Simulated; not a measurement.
## The stack of 2H-WSe2 under 2H-MoSSe, shifted by a third of the diagonal between two gates

How do the bands of the stack of 2H-WSe2 under 2H-MoSSe, shifted by a third of the diagonal follow a displacement field between two gates?

Main program and level: unnamed code; plane-wave DFT, PBE-D3(BJ), built-in PAW, in the first sound run; inputs show where later runs differ.

## 1. The structure

The cell holds 6 atoms: 3 Se, 1 W, 1 Mo and 1 S. Its edges and angles: a = 3.285 Å, b = 3.285 Å, c = 51.433 Å, α = 90.0°, β = 90.0°, γ = 120.0°. Regions: layer 1: 2H-WSe2, 3 atoms (2 Se and 1 W); layer 2: 2H-MoSSe, 3 atoms (1 Se, 1 Mo and 1 S). Vacuum lies along c.

## 2. Relaxing the slab

The starting cell is a guess, so the in-plane lattice and the atoms are relaxed first, with the slab cut off from its images along the normal.

input.yaml reads:

```yaml
crystal:
  lattice:
    - [3.285, 0.0, 0.0]
    - [-1.6425, 2.8448934514, 0.0]
    - [0.0, 0.0, 51.4334193123]
  atoms:
    - { symbol: Se, position: [0.3333333333, 0.6666666667, 0.400517801] }
    - { symbol: W, position: [0.0, 0.0, 0.4368788672] }
    - { symbol: Se, position: [0.3333333333, 0.6666666667, 0.4732399335] }
    - { symbol: Se, position: [0.6666666667, 0.3333333333, 0.5335120297] }
    - { symbol: Mo, position: [0.3333333333, 0.6666666667, 0.5686725439] }
    - { symbol: S, position: [0.6666666667, 0.3333333333, 0.599482199] }
  periodic: [true, true, false]
kpoints:
  mp_grid: { grid: [12, 12, 1] }
hamiltonian:
  xc: pbe
  dispersion: d3bj
scf:
  occupations: { method: fermi_dirac, width: 0.05 }
  convergence: { dr2_threshold: 1.0e-09 }
relax:
  f_tol: 0.004
  max_steps: 90
  cell: {}
output:
  write_potential: true
  write_density: true
  volumetric_format: npy
```

Command:

```console
$ dft run input.yaml --threads 4 --pin off --max-ram 6144MiB --backend cpu --events-out ev --progress --plain --runs-dir out
```

Numbers of over 12 decimals in the logs are rounded to 6 here.

Output:

```text
Warning: relax.cell: scf.convergence.dr2_threshold = 1e-9 eV is looser than the 1.46559065379e-10 eV advised for a relaxation that steers and ends on the stress (1e-10 eV for each atom of the cell: 6, times the square of relax.cell.stress_2d_tol = 0.05 N/m over 20.2 Å (the atoms' height at the walk's start and 5 Å past either face), 2.471e-2 GPa, over a crystal's default 0.05). What an SCF threshold leaves in a stress goes as its square root, and in the free energy as the threshold itself, and one threshold admits the most on a small cell: [figures from the program's tests cut] Set scf.convergence.dr2_threshold to 1.46559065379e-10 eV or tighter. [rest of the remark cut]
Engine: dft, aarch64-unknown-linux-gnu
Pseudopotentials: kind: paw
Pseudopotential: Se, paw, valence charge 16, recommended cutoff 420 eV (normal), Se.paw
Pseudopotential: W, paw, valence charge 14, recommended cutoff 420 eV (normal), W.paw
Pseudopotential: Mo, paw, valence charge 14, recommended cutoff 420 eV (normal), Mo.paw
Pseudopotential: S, paw, valence charge 6, recommended cutoff 420 eV (normal), S.paw
Functional definition: PBE
  parameter kappa = 0.804
  parameter beta = 0.066725
  exchange = pbe_x(kappa = kappa, mu = beta*pi^2/3)
  correlation = pbe_c(beta = beta)
Crystal: 6 atoms, lattice volume = 480.670 Å³
Basis set: ecut = 420 eV, 9579 PW (Γ), exchange–correlation on 48×48×720 points (8 copies of the dense FFT grid, shifted against one another)
Bands: 50, of which v1, the nominal top of the filled ones, is band 41 counted from 1 (40 counted from 0)
Symmetry: 6 space group operations
Space group: P3m1 (ITA 156), of the structure as read, at distance tolerance 7.8e-5 Å
k-points: 19 of 144 (time reversal used)
Non-local potential: Se, projectors of the file, l = 0: 2, l = 1: 2, l = 2: 3, l = 3: 1
Non-local potential: W, projectors of the file, l = 0: 3, l = 1: 2, l = 2: 2, l = 3: 1
Non-local potential: Mo, projectors of the file, l = 0: 3, l = 1: 2, l = 2: 2, l = 3: 1
Non-local potential: S, projectors of the file, l = 0: 2, l = 1: 2, l = 2: 2
PAW form: soft (Blöchl's): semilocal exchange-correlation on the pseudo side does not see the compensation charge
PAW one-centre angular grid: Se, 590 points (default); XC on 64 Gauss nodes
PAW one-centre angular grid: W, 590 points (default); XC on 64 Gauss nodes
PAW one-centre angular grid: Mo, 590 points (default); XC on 64 Gauss nodes
PAW one-centre angular grid: S, 110 points (default); XC on 64 Gauss nodes
Initial density: superposition of atomic densities (neutral atoms: chi_scale 0, normalization atom), corrected by the library's trained network
Initial wavefunctions: pseudopotential atomic-orbital guess
Functional: x = pbe(κ = 0.804, μ = 0.219515), c = pbe(β = 0.066725)
SCF iter   1: F=—  HF=-32655.739561 eV  |F-HF|=—  |Δ(HF+E_count)|=         —  Δρ=2.69e-3  dr2=1.50e-1  ethr=1.77e-3  ⟨swp⟩=15.8  Hψ=5492  notcnv=0
preconditioner: auto → Resta (q_TF=auto, 2.032 Å⁻¹)  ε∞=2.7  [insulator: Δε(μ)=0.867 eV  Ē_g=7.799 eV  σ=0.050 eV  W_gap=1.00  n_scr=32 (ndim 8)  ℏωp=10.2 eV  f_vac=0.731  D(μ)=0.00/eV (n_scr^D=0)  ε∞_Penn≈2.7  vacuum switching on, ρ_ref=4.4e-3 e/Å³]
SCF iter   2: F=—  HF=-32655.774632 eV  |F-HF|=—  |Δ(HF+E_count)|=   3.51e-2  Δρ=3.21e-3  dr2=5.21e-1  ethr=1.83e-4  ⟨swp⟩=3.9  Hψ=2266  notcnv=0  defer=20  recentre
SCF iter   3: F=—  HF=-32655.739609 eV  |F-HF|=—  |Δ(HF+E_count)|=   3.50e-2  Δρ=1.78e-3  dr2=3.01e-2  ethr=1.83e-4  ⟨swp⟩=3.3  Hψ=1625  notcnv=0  defer=20
SCF iter   4: F=—  HF=-32655.743297 eV  |F-HF|=—  |Δ(HF+E_count)|=   3.69e-3  Δρ=6.61e-4  dr2=1.53e-3  ethr=3.67e-5  ⟨swp⟩=2.1  Hψ=1518  notcnv=0  defer=20
SCF iter   5: F=—  HF=-32655.744198 eV  |F-HF|=—  |Δ(HF+E_count)|=   9.01e-4  Δρ=2.10e-4  dr2=3.65e-4  ethr=1.86e-6  ⟨swp⟩=3.1  Hψ=1674  notcnv=0  defer=20
SCF iter   6: F=—  HF=-32655.744200 eV  |F-HF|=—  |Δ(HF+E_count)|=   2.05e-6  Δρ=9.31e-5  dr2=9.16e-5  ethr=4.45e-7  ⟨swp⟩=2.9  Hψ=1490  notcnv=0  defer=20
SCF iter   7: F=—  HF=-32655.744206 eV  |F-HF|=—  |Δ(HF+E_count)|=   6.15e-6  Δρ=5.44e-5  dr2=3.42e-5  ethr=1.12e-7  ⟨swp⟩=3.1  Hψ=1419  notcnv=0  defer=20
SCF iter   8: F=—  HF=-32655.744202 eV  |F-HF|=—  |Δ(HF+E_count)|=   3.72e-6  Δρ=2.49e-5  dr2=2.72e-6  ethr=4.17e-8  ⟨swp⟩=2.8  Hψ=1414  notcnv=0  defer=20
SCF iter   9: F=—  HF=-32655.744074 eV  |F-HF|=—  |Δ(HF+E_count)|=   1.29e-4  Δρ=1.41e-5  dr2=2.92e-6  ethr=3.31e-9  ⟨swp⟩=3.5  Hψ=1749  notcnv=0  defer=20
SCF iter  10: F=—  HF=-32655.744074 eV  |F-HF|=—  |Δ(HF+E_count)|=   4.37e-8  Δρ=6.19e-6  dr2=6.03e-7  ethr=3.31e-9  ⟨swp⟩=2.3  Hψ=1182  notcnv=0  defer=20
SCF iter  11: F=—  HF=-32655.744074 eV  |F-HF|=—  |Δ(HF+E_count)|=   1.05e-7  Δρ=1.79e-6  dr2=1.99e-8  ethr=7.36e-10  ⟨swp⟩=3.1  Hψ=1415  notcnv=0  defer=20
SCF iter  12: F=—  HF=-32655.744074 eV  |F-HF|=—  |Δ(HF+E_count)|=   2.46e-8  Δρ=8.14e-7  dr2=9.46e-9  ethr=2.42e-11  ⟨swp⟩=3.6  Hψ=1843  notcnv=0  defer=20
SCF iter  13: F=—  HF=-32655.744074 eV  |F-HF|=—  |Δ(HF+E_count)|=   6.10e-9  Δρ=3.12e-7  dr2=2.85e-9  ethr=1.15e-11  ⟨swp⟩=2.7  Hψ=1355  notcnv=0  defer=21
SCF iter  14: F=-32655.744074 eV  HF=-32655.744074 eV  |F-HF|=9.24e-10  |Δ(HF+E_count)|=   1.46e-9  Δρ=1.09e-7  dr2=2.89e-10  ethr=1.22e-12  ⟨swp⟩=11.9  Hψ=6723  notcnv=0
SCF 1 converged in 14 iterations: F = -32655.744074 eV  dr2 = 2.89e-10
  greatest PAW one-centre occupation: 1.000 electrons in one spin orbital (limit 2), on the Se atom at site 3 (counted from 0), in its partial waves of l = 2
relax step   1: F+E_penalty+E_count = -32655.74407390 eV  Δ(F+E_penalty+E_count) = +0.000e0 eV  max|allowed force component| = 2.509e0 eV/Å  Δτ_max = 0.0000 Å  P = -10.842 N/m  Ω = 480.670 Å³  fix = [c, alpha, beta]  reactions: c -0.000 N/m  (14 SCF iters, accepted)
Crystal: 6 atoms, lattice volume = 474.386 Å³
Basis set: ecut = 420 eV, 9447 PW (Γ), exchange–correlation on 48×48×720 points (8 copies of the dense FFT grid, shifted against one another)
Initial density: handed on by an earlier stage of this run
Initial wavefunctions: those handed on with the density
iter 1 solved again at ethr=4.64e-4 eV; its pass at ethr=3.10e-3 eV (dr2=3.81e-1 eV) is discarded
SCF iter   1: F=—  HF=-32656.460906 eV  |F-HF|=—  |Δ(HF+E_count)|=         —  Δρ=6.49e-3  dr2=3.84e-1  ethr=4.64e-4  ⟨swp⟩=2.4  Hψ=5721  notcnv=0
preconditioner: auto → Resta (q_TF=auto, 2.036 Å⁻¹)  ε∞=2.5  [insulator: Δε(μ)=1.263 eV  Ē_g=8.391 eV  σ=0.050 eV  W_gap=1.00  n_scr=32 (ndim 8)  ℏωp=10.2 eV  f_vac=0.738  D(μ)=0.00/eV (n_scr^D=0)  ε∞_Penn≈2.5  vacuum switching on, ρ_ref=5.1e-3 e/Å³]
[...]
SCF iter   5: F=—  HF=-32656.436280 eV  |F-HF|=—  |Δ(HF+E_count)|=   4.78e-5  Δρ=4.18e-4  dr2=1.48e-3  ethr=1.97e-6  ⟨swp⟩=3.9  Hψ=1870  notcnv=0  defer=26
SCF iter   6: F=—  HF=-32656.436226 eV  |F-HF|=—  |Δ(HF+E_count)|=   5.41e-5  Δρ=1.06e-4  dr2=3.17e-4  ethr=1.81e-6  ⟨swp⟩=2.5  Hψ=1216  notcnv=0  defer=26
SCF iter   7: F=—  HF=-32656.436219 eV  |F-HF|=—  |Δ(HF+E_count)|=   7.35e-6  Δρ=7.33e-5  dr2=9.15e-5  ethr=3.87e-7  ⟨swp⟩=3.0  Hψ=1517  notcnv=0  defer=26
SCF iter   8: F=—  HF=-32656.436246 eV  |F-HF|=—  |Δ(HF+E_count)|=   2.72e-5  Δρ=3.61e-5  dr2=1.17e-5  ethr=1.12e-7  ⟨swp⟩=3.0  Hψ=1302  notcnv=0  defer=26
SCF iter   9: F=—  HF=-32656.436247 eV  |F-HF|=—  |Δ(HF+E_count)|=   7.55e-7  Δρ=1.55e-5  dr2=2.59e-6  ethr=1.43e-8  ⟨swp⟩=3.2  Hψ=1523  notcnv=0  defer=26
SCF iter  10: F=—  HF=-32656.436118 eV  |F-HF|=—  |Δ(HF+E_count)|=   1.29e-4  Δρ=5.23e-6  dr2=1.65e-7  ethr=3.16e-9  ⟨swp⟩=3.3  Hψ=1587  notcnv=0  defer=26
SCF iter  11: F=—  HF=-32656.436118 eV  |F-HF|=—  |Δ(HF+E_count)|=   2.14e-7  Δρ=1.92e-6  dr2=5.88e-8  ethr=2.01e-10  ⟨swp⟩=3.4  Hψ=1733  notcnv=0  defer=26
SCF iter  12: F=—  HF=-32656.436118 eV  |F-HF|=—  |Δ(HF+E_count)|=   3.80e-8  Δρ=1.48e-6  dr2=1.11e-7  ethr=7.17e-11  ⟨swp⟩=3.2  Hψ=1491  notcnv=0  defer=26
SCF iter  13: F=—  HF=-32656.436118 eV  |F-HF|=—  |Δ(HF+E_count)|=   3.24e-9  Δρ=4.03e-7  dr2=5.11e-9  ethr=7.17e-11  ⟨swp⟩=2.7  Hψ=1267  notcnv=0  defer=26
SCF iter  14: F=-32656.436118 eV  HF=-32656.436118 eV  |F-HF|=2.26e-10  |Δ(HF+E_count)|=   1.27e-9  Δρ=2.38e-7  dr2=7.87e-10  ethr=1.22e-12  ⟨swp⟩=11.7  Hψ=7883  notcnv=0
SCF 3 converged in 14 iterations: F = -32656.436118 eV  dr2 = 7.87e-10
relax step   3: F+E_penalty+E_count = -32656.43611793 eV  Δ(F+E_penalty+E_count) = -3.591e-2 eV  max|allowed force component| = 1.181e-1 eV/Å  Δτ_max = 0.1932 Å  P = +0.449 N/m  Ω = 468.306 Å³  energy of the carried Pulay correction = +4.106e-4 eV  fix = [c, alpha, beta]  reactions: c +0.000 N/m  (14 SCF iters, accepted)
[...]
relax step   4: F+E_penalty+E_count = -32656.43819280 eV  Δ(F+E_penalty+E_count) = -2.075e-3 eV  max|allowed force component| = 9.862e-3 eV/Å  Δτ_max = 0.0108 Å  P = +0.179 N/m  Ω = 470.182 Å³  energy of the carried Pulay correction = +3.476e-4 eV  fix = [c, alpha, beta]  reactions: c +0.000 N/m  (10 SCF iters, accepted)
[...]
relax step   5: F+E_penalty+E_count = -32656.43824709 eV  Δ(F+E_penalty+E_count) = -5.429e-5 eV  max|allowed force component| = 2.858e-3 eV/Å  Δτ_max = 0.0047 Å  P = +0.001 N/m  Ω = 470.783 Å³  energy of the carried Pulay correction = +3.275e-4 eV  fix = [c, alpha, beta]  reactions: c +0.000 N/m  (10 SCF iters, accepted)
Initial wavefunctions: pseudopotential atomic-orbital guess (no wavefunctions were taken with the density)
iter 1 solved again at ethr=1.46e-7 eV; its pass at ethr=3.10e-3 eV (dr2=1.20e-4 eV) is discarded
SCF iter   1: F=—  HF=-32656.437959 eV  |F-HF|=—  |Δ(HF+E_count)|=         —  Δρ=1.53e-5  dr2=1.59e-7  ethr=1.46e-7  ⟨swp⟩=6.8  Hψ=10558  notcnv=0
preconditioner: auto → Resta (q_TF=auto, 2.039 Å⁻¹)  ε∞=2.5  [insulator: Δε(μ)=1.218 eV  Ē_g=8.452 eV  σ=0.050 eV  W_gap=1.00  n_scr=32 (ndim 8)  ℏωp=10.3 eV  f_vac=0.743  D(μ)=0.00/eV (n_scr^D=0)  ε∞_Penn≈2.5  vacuum switching on, ρ_ref=5.2e-3 e/Å³]
SCF iter   2: F=—  HF=-32656.437872 eV  |F-HF|=—  |Δ(HF+E_count)|=   8.74e-5  Δρ=7.97e-6  dr2=4.40e-8  ethr=1.94e-10  ⟨swp⟩=4.8  Hψ=2727  notcnv=0
SCF iter   3: F=—  HF=-32656.437872 eV  |F-HF|=—  |Δ(HF+E_count)|=   3.32e-8  Δρ=1.85e-6  dr2=1.26e-8  ethr=5.36e-11  ⟨swp⟩=3.0  Hψ=1947  notcnv=0
SCF iter   4: F=—  HF=-32656.437872 eV  |F-HF|=—  |Δ(HF+E_count)|=   1.87e-9  Δρ=9.47e-7  dr2=1.63e-8  ethr=1.54e-11  ⟨swp⟩=3.9  Hψ=2312  notcnv=0
SCF iter   5: F=—  HF=-32656.437872 eV  |F-HF|=—  |Δ(HF+E_count)|=  9.53e-10  Δρ=4.15e-7  dr2=1.97e-9  ethr=1.54e-11  ⟨swp⟩=2.1  Hψ=1032  notcnv=0
SCF iter   6: F=-32656.437872 eV  HF=-32656.437872 eV  |F-HF|=4.51e-10  |Δ(HF+E_count)|=  1.31e-10  Δρ=1.66e-7  dr2=1.08e-10  ethr=1.22e-12  ⟨swp⟩=17.6  Hψ=7601  notcnv=0
SCF 6 converged in 6 iterations: F = -32656.437872 eV  dr2 = 1.08e-10
relax step   6: F+E_penalty+E_count = -32656.43787167 eV  Δ(F+E_penalty+E_count) = +3.754e-4 eV  max|allowed force component| = 2.858e-3 eV/Å  Δτ_max = 0.0000 Å  P = +0.006 N/m  Ω = 470.783 Å³  fix = [c, alpha, beta]  reactions: c +0.000 N/m  stress off target by 5.76e-3 N/m on what of the cell is left free  SCF on the basis re-selected at this cell (its energy is not comparable with the rows above)  (6 SCF iters)
basis re-selected at this cell: Δ(F+E_penalty+E_count) = +3.754e-4 eV, ΔP = +0.004 N/m vs the last step (what re-selecting the basis moved, of the pressure what is left beyond the Pulay correction that the steps carried, after the strain that the cell walked since its last selection, with what the two solves' SCF thresholds leave and, on support functions, any second-order correction that the steps lacked; it is no m [...]
SCF converged after 6 iterations
Free energy (F): -32656.437872 eV
Harris-Foulkes:  -32656.437872 eV  (|F-HF|=4.51e-10)
Internal energy: -32656.437871 eV  (E = F + TS)
E sigma→0 (E₀):  -32656.437871 eV
Entropy (-TS):   -0.000000 eV (-0.000 meV/atom)
Fermi energy:    -4.751677 eV
--- Per-component energies (eV) ---
  E_band       = -2770.481629
  E_kinetic    = 1357.689988
  E_local      = -614046.681549  (includes V_loc(G=0)·N_el)
  E_nonlocal   = -1614.392458
  E_hartree    = 306001.705757
  E_xc         = -862.390354
  E_vxc        = -852.843212  (∫ρ·V_xc dr)
  E_paw        = -18098.279352  (= ΣΔE_a)
  E_vpaw       = 382.335194  (= ΣTr[D̂ρ^β])
  E_aug_tail   = -0.001837  (compensation charges beyond the density's cutoff)
  E_ewald      = 294608.304912
  E_disp       = -2.392980  (pairwise vdW)
  E_smearing   = -0.000000  (= −TS)
  E_closure    = -0.000000  (closes the sum)
  Σ components = -32656.437872   (vs F -32656.437872, Δ=0.00e0)
--- Forces (eV/Å), atoms counted from 1 ---
  atom   1  Se     0.00000000    -0.00000000     0.00027166
  atom   2  W      0.00000000     0.00000000    -0.00136550
  atom   3  Se     0.00000000    -0.00000000     0.00007490
  atom   4  Se     0.00000000    -0.00000000     0.00137416
  atom   5  Mo    -0.00000000    -0.00000000    -0.00285732
  atom   6  S      0.00000000    -0.00000000     0.00250412
  max |Σ_I F_I| component: 2.03e-6 eV/Å
--- 2D stress c σ (N/m, compression-positive) ---
        0.005763      -0.000000      -0.000000
        0.000000       0.005763      -0.000000
       -0.000000      -0.000000       0.000000
  P = ½ c Tr σ = 0.0058 N/m
--- Band table (eV; the first three rows and the last of 19) ---
  k-point 0: bands = [... 37 lower, -6.4784, -6.4784, -5.8604, -5.3413, -2.8621, -2.8621, -2.5757, -2.5757, ... 5 higher]
  k-point 1: bands = [... 37 lower, -6.6650, -6.4154, -5.8491, -5.4548, -3.0328, -2.8788, -2.7636, -2.6484, ... 5 higher]
  k-point 2: bands = [... 37 lower, -6.9755, -6.5083, -5.9870, -5.8371, -3.5383, -3.1396, -3.0753, -3.0371, ... 5 higher]
  k-point 18: bands = [... 37 lower, -7.8220, -7.7821, -5.6894, -5.3905, -4.1237, -3.5843, -2.8721, -2.8664, ... 5 higher]
  the weakly bound empty levels are not read free of the cell's end (no_gap_told)
--- Relaxed structure (5 steps of the walk, 5 accepted, 1 SCFs on fresh bases) ---
  F+E_penalty+E_count = -32656.43787167 eV   max|allowed force component| = 2.858e-3 eV/Å   (the final SCF, on the basis selected at the relaxed cell)
  cell:  # Å, volume = 470.7828 Å³
    - [3.251040, -2.5135522243539017e-18, 0]
    - [-1.625520, 2.815483, 0]
    - [0, 0, 51.4334193123]
  atoms:
    - { symbol: Se, position: [0.333333, 0.666667, 0.407071] }
    - { symbol: W, position: [-2.221163387482481e-17, -1.9531701358458146e-17, 0.440079] }
    - { symbol: Se, position: [0.333333, 0.666667, 0.473024] }
    - { symbol: Se, position: [0.666667, 0.333333, 0.532206] }
    - { symbol: Mo, position: [0.333333, 0.666667, 0.565174] }
    - { symbol: S, position: [0.666667, 0.333333, 0.594749] }
```

The job ended after 75 s (4 threads of Arm Neoverse V2, shared host; peak memory 1.1 GiB; 4.9 min of CPU time).

The steps of the relaxation:

```tsv
step	energy less that of the first step (eV)	largest force component (eV/Å)	volume (Å³)
1	0.0000	2.5093	480.67
2	-0.6561	0.4694	474.39
3	-0.6920	0.1181	468.31
4	-0.6941	0.0099	470.18
5	-0.6942	0.0029	470.78
6*	-0.6938	0.0029	470.78
```

Relaxation steps marked * repeat the geometry before them on a plane-wave basis chosen anew for their cell, so energy and pressure can jump there.

The run keeps the 6 symmetry operations that it works with, so distortions that break them were not tested.

```tsv
cell as run	before	after	change
a (Å)	3.285	3.251	-1.0 %
b (Å)	3.285	3.251	-1.0 %
```

The atoms that moved most (Å, along periodic axes as changes of fractional coordinates times the final cell, across vacuum about the mean position):

```tsv
atom	dx	dy	dz	length
Se1	0.000	0.000	0.337	0.337
S6	0.000	0.000	-0.243	0.243
Mo5	0.000	0.000	-0.180	0.180
W2	0.000	0.000	0.165	0.165
Se4	0.000	0.000	-0.067	0.067
Se3	0.000	0.000	-0.011	0.011
```

Final coordinates:

```xyz
6
Lattice="3.2510 0.0000 0.0000 -1.6255 2.8155 0.0000 0.0000 0.0000 51.4334" Properties=species:S:1:pos:R:3
Se    0.0000    1.8770   20.9371
W     0.0000    0.0000   22.6347
Se    0.0000    1.8770   24.3292
Se    1.6255    0.9385   27.3732
Mo    0.0000    1.8770   29.0688
S     1.6255    0.9385   30.5900
```

The lattice constant a goes from 3.285 to 3.251 Å.

(Part 1 of 3 ends here.)

[Logs are printed without paths, hosts, clocks, repeated set-up lines and the standing remarks that a program may print on its own settings, such as how far it seeks lower states.]

[Hosts, paths, dates, database ids (printed as entryN), source tags and the programs' standing remarks are cut or masked in the printed files.]

[Maps of the electrostatic potential energy from the program leave out the sawtooth potential of an applied field or a dipole correction, so their vacuum need not be flat; planar profiles and work functions include it.]
